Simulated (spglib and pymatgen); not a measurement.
Space group Im-3m (No. 229); a = b = c = 6.0942 Å, α = β = γ = 90.00°

| atom | site | symmetry | x | y | z |
|---|---|---|---|---|---|
| Ni | 2a | m-3m | 0.0000 | 0.0000 | 0.0000 |
| Hg | 8c | .-3m | 0.2500 | 0.2500 | 0.2500 |

In the conventional cell, repeated periodically, the Hg atom at (0.2500, 0.2500, 0.2500) of the first cell is removed; no atom relaxes.

Q: What space group results, and how do the sites split?

A: Trigonal, point group -3m (order 12, from 48), Pearson symbol hR9. (No energy is implied.) Sites in one of the equivalent settings:

Space group R-3m, hexagonal axes (No. 166); a = b = 8.619 Å, c = 10.556 Å, α = β = 90.00°, γ = 120.00°

| atom | site | symmetry | x | y | z |
|---|---|---|---|---|---|
| Ni | 6c | 3m | 0.0000 | 0.0000 | 0.2500 |
| Hg | 9d | .2/m | 0.5000 | 0.5000 | 0.5000 |
| Hg | 9e | .2/m | 0.0000 | 0.5000 | 0.0000 |
| Hg | 3b | -3m | 0.0000 | 0.0000 | 0.5000 |

Structure: Materials Project mp-570835, relaxed with DFT. Worked out with spglib and pymatgen to 0.01 Å.
